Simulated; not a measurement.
# What Pb2C (model cell, started as cuprite) distorts into, part 2 of 2

Aim: this structure of Pb2C (model cell, started as cuprite) is to be tested for unstable modes, and one is followed downhill.

DFT PBEsol, scalar-relativistic, plane waves, PAW.

So far, highest frequency on the path or at a solved wavevector (cm⁻¹): step 2 (response at finite wavevector) 418. Also lowest frequency on the path (cm⁻¹): step 2 -279.

The structure was built from a prototype and need not be the compound's stable phase.

### Step 5. Energy along the mode, all amplitudes (two of the runs are shown above)

An imaginary frequency means negative curvature, so the energy should fall and then rise again as anharmonic terms take over.

This step gave:

```
depth at the lowest point sampled  : 12.75 meV/atom
largest atomic shift at that point : 0.22 Å
```

Energy from the parent against largest atomic shift:

```tsv
largest atomic shift (Å)	energy from the parent (meV/atom)
0.000	0
0.040	-1.22
0.080	-3.92
0.140	-8.89
0.220	-12.8
0.320	-3.61
0.450	44.6
```

Displacement at unit largest shift by atom:

```tsv
atom	x (Å)	y (Å)	z (Å)	size
C1	0.00	-0.50	-0.87	1.00
C2	0.00	0.50	0.87	1.00
C3	0.00	-0.87	-0.50	1.00
C4	0.00	0.87	0.50	1.00
Pb5	0.00	0.01	-0.01	0.01
Pb6	0.00	-0.01	0.01	0.01
Pb7	0.00	0.03	0.03	0.05
Pb8	0.00	-0.03	-0.03	0.05
Pb9	0.00	0.03	0.03	0.05
Pb10	0.00	-0.03	-0.03	0.05
Pb11	0.00	0.01	-0.01	0.01
Pb12	0.00	-0.01	0.01	0.01
```

The lowest of the steps tried is at 0.22 Å, 12.8 meV/atom below the parent; the bottom of the well need not coincide with a step.

### Step 6. Relaxation from the frozen mode

Starting from the lowest point found, all atoms and the cell are let go, so that strain and other modes of the same symmetry can join in.

The input, input.yaml:

```yaml
crystal:
  lattice:
    - [-5.3121165119, 0.0, 0.0]
    - [0.0, -5.3121165119, -5.3121165119]
    - [0.0, -5.3121165119, 5.3121165119]
  atoms:
    - { symbol: C, position: [0.0, 1.028260076, -0.0076784792] }
    - { symbol: C, position: [0.0, 0.471739924, 0.5076784792] }
    - { symbol: C, position: [0.5, 0.028260076, 0.5076784792] }
    - { symbol: C, position: [0.5, 0.471739924, -0.0076784792] }
    - { symbol: Pb, position: [0.75, 0.25, 0.4996317583] }
    - { symbol: Pb, position: [0.75, 0.75, 0.0003682417] }
    - { symbol: Pb, position: [0.25, 0.9986447137, 0.25] }
    - { symbol: Pb, position: [0.25, 0.5013552863, 0.75] }
    - { symbol: Pb, position: [0.25, 0.9986447137, 0.75] }
    - { symbol: Pb, position: [0.25, 0.5013552863, 0.25] }
    - { symbol: Pb, position: [0.75, 0.75, 0.4996317583] }
    - { symbol: Pb, position: [0.75, 0.25, 0.0003682417] }
kpoints:
  mp_grid: { grid: [6, 4, 4] }
hamiltonian:
  xc: pbesol
scf:
  occupations: { method: methfessel_paxton, width: 0.15 }
output:
  forces: true
  stress: true
  eigenvalues: true
relax:
  adjacent_minimum: "off"
  f_tol: 0.002
  max_steps: 120
  cell: { stress_tol: 0.03 }
```

Launch:

```console
$ dft run input.yaml --threads 8 --pin off --max-ram 14336MiB --backend cpu --events-out ev --progress --plain --runs-dir out
```

Numbers of over 12 decimals in the logs are rounded to 6 here.

The program printed:

```text
[...]
Crystal: 12 atoms, lattice volume = 299.801 Å³
Basis set: ecut = 420 eV, 5913 PW (Γ), exchange–correlation on 72×108×108 points (8 copies of the dense FFT grid, shifted against one another)
Bands: 77, of which v1, the nominal top of the filled ones, is band 64 counted from 1 (63 counted from 0)
Symmetry: 4 space group operations
[...]
k-points: 36 of 96 (time reversal used)
[...]
SCF iter   1: F=—  HF=-95008.565885 eV  |F-HF|=—  |Δ(HF+E_count)|=         —  Δρ=7.27e-3  dr2=2.78e-1  ethr=1.77e-3  ⟨swp⟩=8.4  Hψ=12017  notcnv=0
[...]
SCF iter   8: F=-95008.517757 eV  HF=-95008.517757 eV  |F-HF|=4.28e-9  |Δ(HF+E_count)|=   1.26e-8  S|Δr|=    0.00e0  Δρ=1.25e-6  dr2=1.14e-8  ethr=7.81e-11  ⟨swp⟩=5.0  Hψ=8776  notcnv=0
SCF 1 converged in 8 iterations: F = -95008.517757 eV  dr2 = 1.14e-8
[...]
relax step   1: F+E_penalty+E_count = -95008.51775745 eV  Δ(F+E_penalty+E_count) = +0.000e0 eV  max|allowed force component| = 3.708e-1 eV/Å  Δτ_max = 0.0000 Å  P = +0.537 GPa  Ω = 299.801 Å³  (8 SCF iters, dr2 threshold 1.00e-7 eV, accepted)
Crystal: 12 atoms, lattice volume = 299.946 Å³
[...]
SCF iter   7: F=-95008.889728 eV  HF=-95008.889728 eV  |F-HF|=5.00e-8  |Δ(HF+E_count)|=   2.19e-7  S|Δr|=    0.00e0  Δρ=5.41e-6  dr2=1.65e-7  ethr=9.37e-10  ⟨swp⟩=10.3  Hψ=13623  notcnv=0
SCF 2 converged in 7 iterations: F = -95008.889728 eV  dr2 = 1.65e-7
[...]
relax step   2: F+E_penalty+E_count = -95008.88972764 eV  Δ(F+E_penalty+E_count) = -3.720e-1 eV  max|allowed force component| = 2.668e-1 eV/Å  Δτ_max = 0.1958 Å  P = +0.022 GPa  Ω = 299.946 Å³  energy of the carried Pulay correction = -7.044e-5 eV  (7 SCF iters, dr2 threshold 1.20e-6 eV, accepted)
Crystal: 12 atoms, lattice volume = 299.932 Å³
Basis set: ecut = 420 eV, 5873 PW (Γ), exchange–correlation on 72×108×108 points (8 copies of the dense FFT grid, shifted against one another)
[...]
SCF iter   7: F=-95009.053264 eV  HF=-95009.053264 eV  |F-HF|=8.56e-8  |Δ(HF+E_count)|=   1.04e-8  S|Δr|=    0.00e0  Δρ=5.27e-6  dr2=2.32e-7  ethr=9.37e-10  ⟨swp⟩=9.8  Hψ=13073  notcnv=0
SCF 3 converged in 7 iterations: F = -95009.053264 eV  dr2 = 2.32e-7
relax step   3: F+E_penalty+E_count = -95009.05326405 eV  Δ(F+E_penalty+E_count) = -1.635e-1 eV  max|allowed force component| = 3.443e-1 eV/Å  Δτ_max = 0.1936 Å  P = -0.019 GPa  Ω = 299.932 Å³  energy of the carried Pulay correction = -6.393e-5 eV  (7 SCF iters, dr2 threshold 1.20e-6 eV, accepted)
[... from here on, the SCF cycles and remarks between the steps are left out ...]
relax step   4: F+E_penalty+E_count = -95009.12661115 eV  Δ(F+E_penalty+E_count) = -7.335e-2 eV  max|allowed force component| = 4.663e-1 eV/Å  Δτ_max = 0.1738 Å  P = +0.126 GPa  Ω = 300.648 Å³  energy of the carried Pulay correction = -4.114e-4 eV  (7 SCF iters, dr2 threshold 1.20e-6 eV, accepted)
relax step   5: F+E_penalty+E_count = -95009.21618080 eV  Δ(F+E_penalty+E_count) = -8.957e-2 eV  max|allowed force component| = 1.406e-1 eV/Å  Δτ_max = 0.2000 Å  P = -0.388 GPa  Ω = 300.877 Å³  energy of the carried Pulay correction = -5.224e-4 eV  (7 SCF iters, dr2 threshold 1.20e-6 eV, accepted)
relax step   6: F+E_penalty+E_count = -95009.24426111 eV  Δ(F+E_penalty+E_count) = -2.808e-2 eV  max|allowed force component| = 9.406e-2 eV/Å  Δτ_max = 0.0294 Å  P = -0.116 GPa  Ω = 299.344 Å³  energy of the carried Pulay correction = +2.224e-4 eV  (6 SCF iters, dr2 threshold 1.20e-6 eV, accepted)
relax step   7: F+E_penalty+E_count = -95009.25907574 eV  Δ(F+E_penalty+E_count) = -1.481e-2 eV  max|allowed force component| = 9.796e-2 eV/Å  Δτ_max = 0.0677 Å  P = +0.253 GPa  Ω = 297.489 Å³  energy of the carried Pulay correction = +1.128e-3 eV  (7 SCF iters, dr2 threshold 5.53e-7 eV, accepted)
relax step   8: F+E_penalty+E_count = -95009.27002562 eV  Δ(F+E_penalty+E_count) = -1.095e-2 eV  max|allowed force component| = 4.816e-2 eV/Å  Δτ_max = 0.0264 Å  P = +0.097 GPa  Ω = 298.157 Å³  energy of the carried Pulay correction = +8.015e-4 eV  (6 SCF iters, dr2 threshold 6.00e-7 eV, accepted)
relax step   9: F+E_penalty+E_count = -95009.28234365 eV  Δ(F+E_penalty+E_count) = -1.232e-2 eV  max|allowed force component| = 5.263e-2 eV/Å  Δτ_max = 0.0190 Å  P = -0.037 GPa  Ω = 298.450 Å³  energy of the carried Pulay correction = +6.580e-4 eV  (7 SCF iters, dr2 threshold 1.45e-7 eV, accepted)
relax step  10: F+E_penalty+E_count = -95009.30172026 eV  Δ(F+E_penalty+E_count) = -1.938e-2 eV  max|allowed force component| = 5.234e-2 eV/Å  Δτ_max = 0.0287 Å  P = -0.241 GPa  Ω = 297.874 Å³  energy of the carried Pulay correction = +9.396e-4 eV  (7 SCF iters, dr2 threshold 1.73e-7 eV, accepted)
relax step  11: F+E_penalty+E_count = -95009.29333264 eV  Δ(F+E_penalty+E_count) = +8.388e-3 eV  max|allowed force component| = 8.900e-2 eV/Å  Δτ_max = 0.0365 Å  P = +0.351 GPa  Ω = 294.838 Å³  energy of the carried Pulay correction = +2.433e-3 eV  (7 SCF iters, dr2 threshold 2.11e-7 eV, rejected (line search))
relax step  12: F+E_penalty+E_count = -95009.30631382 eV  Δ(F+E_penalty+E_count) = -4.594e-3 eV  max|allowed force component| = 1.470e-2 eV/Å  Δτ_max = 0.0228 Å  P = -0.055 GPa  Ω = 296.694 Å³  energy of the carried Pulay correction = +1.518e-3 eV  (11 SCF iters, accepted)
relax step  13: F+E_penalty+E_count = -95009.30772847 eV  Δ(F+E_penalty+E_count) = -1.415e-3 eV  max|allowed force component| = 5.433e-3 eV/Å  Δτ_max = 0.0096 Å  P = +0.097 GPa  Ω = 295.549 Å³  energy of the carried Pulay correction = +2.082e-3 eV  (7 SCF iters, dr2 threshold 2.18e-8 eV, accepted)
relax step  14: F+E_penalty+E_count = -95009.30844509 eV  Δ(F+E_penalty+E_count) = -7.166e-4 eV  max|allowed force component| = 9.407e-3 eV/Å  Δτ_max = 0.0055 Å  P = +0.026 GPa  Ω = 295.405 Å³  energy of the carried Pulay correction = +2.152e-3 eV  (6 SCF iters, dr2 threshold 5.48e-8 eV, accepted)
relax step  15: F+E_penalty+E_count = -95009.30851000 eV  Δ(F+E_penalty+E_count) = -6.491e-5 eV  max|allowed force component| = 1.049e-3 eV/Å  Δτ_max = 0.0050 Å  P = -0.000 GPa  Ω = 295.523 Å³  energy of the carried Pulay correction = +2.095e-3 eV  (7 SCF iters, dr2 threshold 5.53e-9 eV, accepted)
relax step  16: F+E_penalty+E_count = -95009.33077043 eV  Δ(F+E_penalty+E_count) = -2.226e-2 eV  max|allowed force component| = 1.250e-3 eV/Å  Δτ_max = 0.0000 Å  P = +0.078 GPa  Ω = 295.523 Å³  stress off target by 2.45e-1 GPa  SCF on the basis re-selected at this cell (its energy is not comparable with the rows above)  (7 SCF iters)
relax step  17: F+E_penalty+E_count = -95009.33879212 eV  Δ(F+E_penalty+E_count) = -8.022e-3 eV  max|allowed force component| = 1.555e-2 eV/Å  Δτ_max = 0.0212 Å  P = +0.088 GPa  Ω = 293.303 Å³  energy of the carried Pulay correction = +1.271e-3 eV  (7 SCF iters, dr2 threshold 1.50e-7 eV, accepted)
relax step  18: F+E_penalty+E_count = -95009.33860288 eV  Δ(F+E_penalty+E_count) = +1.892e-4 eV  max|allowed force component| = 2.220e-2 eV/Å  Δτ_max = 0.0184 Å  P = +0.015 GPa  Ω = 293.747 Å³  energy of the carried Pulay correction = +1.036e-3 eV  (7 SCF iters, dr2 threshold 7.15e-8 eV, accepted)
relax step  19: F+E_penalty+E_count = -95009.33916269 eV  Δ(F+E_penalty+E_count) = -5.598e-4 eV  max|allowed force component| = 5.935e-3 eV/Å  Δτ_max = 0.0164 Å  P = -0.009 GPa  Ω = 294.340 Å³  energy of the carried Pulay correction = +7.106e-4 eV  (7 SCF iters, dr2 threshold 3.08e-8 eV, accepted)
relax step  20: F+E_penalty+E_count = -95009.33939010 eV  Δ(F+E_penalty+E_count) = -2.274e-4 eV  max|allowed force component| = 6.018e-3 eV/Å  Δτ_max = 0.0041 Å  P = +0.015 GPa  Ω = 294.078 Å³  energy of the carried Pulay correction = +8.520e-4 eV  (7 SCF iters, dr2 threshold 2.20e-9 eV, accepted)
relax step  21: F+E_penalty+E_count = -95009.33937574 eV  Δ(F+E_penalty+E_count) = +1.436e-5 eV  max|allowed force component| = 1.341e-3 eV/Å  Δτ_max = 0.0019 Å  P = -0.006 GPa  Ω = 294.168 Å³  energy of the carried Pulay correction = +8.072e-4 eV  (6 SCF iters, dr2 threshold 2.26e-9 eV, accepted)
relax step  22: F+E_penalty+E_count = -95009.34016074 eV  Δ(F+E_penalty+E_count) = -7.850e-4 eV  max|allowed force component| = 1.323e-3 eV/Å  Δτ_max = 0.0000 Å  P = -0.005 GPa  Ω = 294.168 Å³  stress off target by 3.37e-2 GPa  SCF on the basis re-selected at this cell (its energy is not comparable with the rows above)  (6 SCF iters)
relax step  23: F+E_penalty+E_count = -95009.34050088 eV  Δ(F+E_penalty+E_count) = -3.401e-4 eV  max|allowed force component| = 6.744e-3 eV/Å  Δτ_max = 0.0051 Å  P = -0.028 GPa  Ω = 293.830 Å³  energy of the carried Pulay correction = +2.116e-4 eV  (8 SCF iters, dr2 threshold 2.83e-9 eV, accepted)
relax step  24: F+E_penalty+E_count = -95009.34058399 eV  Δ(F+E_penalty+E_count) = -8.311e-5 eV  max|allowed force component| = 4.922e-3 eV/Å  Δτ_max = 0.0075 Å  P = +0.052 GPa  Ω = 293.519 Å³  energy of the carried Pulay correction = +3.596e-4 eV  (7 SCF iters, dr2 threshold 7.75e-9 eV, rejected (line search))
relax step  25: F+E_penalty+E_count = -95009.34061393 eV  Δ(F+E_penalty+E_count) = -1.130e-4 eV  max|allowed force component| = 6.024e-4 eV/Å  Δτ_max = 0.0016 Å  P = -0.005 GPa  Ω = 293.809 Å³  energy of the carried Pulay correction = +2.139e-4 eV  (9 SCF iters, accepted)
[...]
SCF iter   5: F=-95009.340429 eV  HF=-95009.340429 eV  |F-HF|=0.00e0  |Δ(HF+E_count)|=    0.00e0  S|Δr|=    0.00e0  Δρ=2.97e-8  dr2=5.66e-12  ethr=1.00e-12  ⟨swp⟩=9.8  Hψ=12287  notcnv=0
SCF 26 converged in 5 iterations: F = -95009.340429 eV  dr2 = 5.66e-12
relax step  26: F+E_penalty+E_count = -95009.34042862 eV  Δ(F+E_penalty+E_count) = +1.853e-4 eV  max|allowed force component| = 6.054e-4 eV/Å  Δτ_max = 0.0000 Å  P = -0.006 GPa  Ω = 293.809 Å³  stress off target by 7.60e-3 GPa  SCF on the basis re-selected at this cell (its energy is not comparable with the rows above)  (5 SCF iters)
basis re-selected at this cell: Δ(F+E_penalty+E_count) = +1.853e-4 eV, ΔP = -0.001 GPa vs the last step (what re-selecting the basis moved, of the pressure what is left beyond the Pulay correction that the steps carried, after the strain that the cell walked since its last selection, with what the two solves' SCF thresholds leave and, on support functions, any second-order correction that the steps lacked; it is no m [...]
SCF converged after 5 iterations
[...]
Free energy (F): -95009.340429 eV
[...]
Internal energy: -95009.346992 eV  (E = F + TS)
E sigma→0 (E₀):  -95009.342069 eV
Entropy (-TS):   0.006563 eV (0.547 meV/atom)
Fermi energy:    9.297120 eV
[...]
--- Forces (eV/Å), atoms counted from 1 ---
  atom   1  C      0.00034434     0.00017500    -0.00038327
  atom   2  C      0.00034434    -0.00017500     0.00038327
  atom   3  C     -0.00034434    -0.00038327     0.00017500
  atom   4  C     -0.00034434     0.00038327    -0.00017500
  atom   5  Pb    -0.00000000     0.00060537    -0.00060537
  atom   6  Pb    -0.00000000     0.00026852    -0.00026852
  atom   7  Pb     0.00000000    -0.00035230    -0.00035230
  atom   8  Pb    -0.00000000    -0.00037048    -0.00037048
  atom   9  Pb    -0.00000000     0.00037048     0.00037048
  atom  10  Pb     0.00000000     0.00035230     0.00035230
  atom  11  Pb     0.00000000    -0.00026852     0.00026852
  atom  12  Pb     0.00000000    -0.00060537     0.00060537
  max |Σ_I F_I| component: 1.60e-16 eV/Å
--- Stress (GPa, compression-positive) ---
       -0.004907      -0.000000      -0.000000
       -0.000000      -0.005885       0.001711
       -0.000000       0.001711      -0.005885
  P = ⅓ Tr σ = -0.0056 GPa (-0.056 kbar)
--- Band table (eV; the first three rows and the last of 36) ---
  k-point 0: bands = [... 60 lower, 8.1481, 8.7091, 8.8111, 9.9383, 10.2027, 10.4171, 10.4442, 10.8002, ... 9 higher]
  k-point 1: bands = [... 60 lower, 8.4782, 8.7806, 9.0061, 9.7732, 9.8918, 10.0138, 10.1330, 10.4404, ... 9 higher]
  k-point 2: bands = [... 60 lower, 8.4870, 8.6456, 9.0739, 9.4563, 9.6899, 9.7864, 10.1907, 10.6044, ... 9 higher]
  k-point 35: bands = [... 60 lower, 7.7656, 7.7658, 7.7706, 8.4405, 10.0743, 10.2034, 10.3923, 10.6740, ... 9 higher]
--- Relaxed structure (23 steps of the walk, 21 accepted, 3 SCFs on fresh bases) ---
  F+E_penalty+E_count = -95009.34042862 eV   max|allowed force component| = 6.054e-4 eV/Å   (the final SCF, on the basis selected at the relaxed cell)
  cell:  # Å, volume = 293.8088 Å³
    - [-4.429720, 0, 0]
    - [0, -6.089102, -6.089102]
    - [0, -5.446347, 5.446347]
  atoms:
    - { symbol: C, position: [0.021163, 1.039072, -0.00201547] }
    - { symbol: C, position: [0.021163, 0.460928, 0.502015] }
    - { symbol: C, position: [0.478837, 0.039072, 0.502015] }
    - { symbol: C, position: [0.478837, 0.460928, -0.00201547] }
    - { symbol: Pb, position: [0.750000, 0.250000, 0.460123] }
    - { symbol: Pb, position: [0.750000, 0.75, -0.00538495] }
    - { symbol: Pb, position: [0.25, 0.945196, 0.250000] }
    - { symbol: Pb, position: [0.25, 0.541528, 0.75] }
    - { symbol: Pb, position: [0.25, 0.958472, 0.750000] }
    - { symbol: Pb, position: [0.25, 0.554804, 0.250000] }
    - { symbol: Pb, position: [0.750000, 0.750000, 0.505385] }
    - { symbol: Pb, position: [0.750000, 0.25, 0.039877] }
```

It took 5 min on 8 threads of Arm Neoverse V2, shared host; peak memory 1.6 GiB; 39 min of CPU time.

The steps of the relaxation (22 of 26):

```tsv
step	energy less that of the first step (eV)	largest force component (eV/Å)	pressure (GPa)	volume (Å³)
1	0.0000	0.3708	0.54	299.80
2	-0.3720	0.2668	0.02	299.95
3	-0.5355	0.3443	-0.02	299.93
5	-0.6984	0.1406	-0.39	300.88
6	-0.7265	0.0941	-0.12	299.34
7	-0.7413	0.0980	0.25	297.49
8	-0.7523	0.0482	0.10	298.16
9	-0.7646	0.0526	-0.04	298.45
11	-0.7756	0.0890	0.35	294.84
12	-0.7886	0.0147	-0.06	296.69
13	-0.7900	0.0054	0.10	295.55
14	-0.7907	0.0094	0.03	295.41
15	-0.7908	0.0010	0.00	295.52
16*	-0.8130	0.0013	0.08	295.52
18	-0.8208	0.0222	0.01	293.75
19	-0.8214	0.0059	-0.01	294.34
20	-0.8216	0.0060	0.02	294.08
21	-0.8216	0.0013	-0.01	294.17
22*	-0.8224	0.0013	-0.01	294.17
24	-0.8228	0.0049	0.05	293.52
25	-0.8229	0.0006	0.00	293.81
26*	-0.8227	0.0006	-0.01	293.81
```

Relaxation steps marked * repeat the geometry before them on a plane-wave basis chosen anew for their cell, so energy and pressure can jump there. Other such steps can lie between the rows shown. Relaxation steps 11, 24 were tried and not accepted.

The run keeps the 4 symmetry operations that it works with, so distortions that break them were not tested.

```tsv
cell as run	before	after	change
a (Å)	5.312	4.430	-16.6 %
b (Å)	7.512	8.611	+14.6 %
c (Å)	7.512	7.702	+2.5 %
volume (Å³/atom)	24.98	24.48	-2.0 %
```

The atoms that moved most (Å, as changes of fractional coordinates times the final cell):

```tsv
atom	dx	dy	dz	length
Pb10	0.000	-0.325	-0.325	0.460
Pb7	0.000	0.325	0.325	0.460
Pb9	0.000	0.245	0.245	0.346
Pb8	0.000	-0.245	-0.245	0.346
Pb5	0.000	0.215	-0.215	0.304
Pb12	0.000	-0.215	0.215	0.304
C1	-0.094	-0.097	-0.035	0.139
C4	0.094	0.035	0.097	0.139
```

Final coordinates:

```
C Pb
1.0
    -4.42972    0.00000    0.00000
     0.00000   -6.08910   -6.08910
     0.00000   -5.44635    5.44635
C Pb
4 8
Cartesian
  -0.0937 -6.3160 -6.3380
  -0.0937 -5.5408 -0.0725
  -2.1211 -2.9721 2.4962
  -2.1211 -2.7957 -2.8176
  -3.3223 -4.0283 0.9837
  -3.3223 -4.5375 -4.5962
  -1.1074 -7.1170 -4.3938
  -1.1074 -7.3822 0.7873
  -1.1074 -9.9210 -1.7515
  -1.1074 -4.7398 -2.0167
  -3.3223 -7.3193 -1.8143
  -3.3223 -1.7395 -1.3051
```

This step gave:

- pressure: -0.005559 GPa
- volume per atom: 24.48 Å³

The distorted start has space group P222; the relaxation ends in P222.

### Step 7. Summary of results

```yaml
unstable_mode_of_the_parent: q = (0, -0.5, -0.5), 278i cm⁻¹
depth_at_the_lowest_point_sampled: 12.8 meV/atom
largest_atomic_shift_at_that_point: 0.22 Å
space_group_reached_within_0p01_a: P222
energy_gained_over_the_parent_first_relaxation_on_the_mesh_of_the_frozen_mode: 81.4 meV/atom
volume_per_atom_phase_reached: 24.5 Å³
```

In words: Along this mode the structure falls into P222, 81.4 meV/atom below the parent. At the parent's cell the well is 12.75 meV/atom deep on the steps tried, with its lowest point at a shift of 0.22 Å. Relaxing atoms and cell changes the gain by +68.63 meV/atom against the lowest step (energies at zero smearing). Most of the total comes from this relaxation. The modes of the phase reached were not computed on this path. Of the 6 patterns followed to their end from this parent, this one reaches the lowest energy. Each path keeps the symmetry of its pattern, so a lower phase may lie along a pattern not tried. With no gap, or one that is small against the smearing, the frequencies hang on the k mesh and the smearing, most of all near Kohn anomalies. Spin-orbit coupling is left out, which can matter for the heavy elements here. The starting cell was built on a prototype and not taken from a measurement, so the phase need not exist.

[Logs are printed without paths, hosts, clocks, repeated set-up lines and the standing remarks that a program may print on its own settings, such as how far it seeks lower states.]

[Hosts, paths, dates, database ids (printed as entryN), source tags and the programs' standing remarks are cut or masked in the printed files.]
